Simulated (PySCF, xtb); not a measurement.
C₂H₂BFO₂, SMILES FB1C(CO1)=O.

Harmonic wavenumbers (cm⁻¹) from GFN2-xTB in xtb at its own minimum, in rising order: 151, 245, 259, 500, 559, 615, 708, 882, 926, 1017, 1086, 1133, 1209, 1389, 1421, 1855, 2974, 2979.

**Question.** What does PBE-D3(BJ)/def2-SVP (PySCF) give at its own minimum? (An estimate is asked for; the answer gives what the named calculation found.)

**Answer.** 164, 256, 285, 498, 602, 624, 687, 897, 906, 961, 1117, 1130, 1253, 1393, 1500, 1851, 2986, 3062. Paired by order, the mean absolute difference is 26 cm⁻¹ and the zero-point energies are 28.5 and 28.8 kcal/mol.
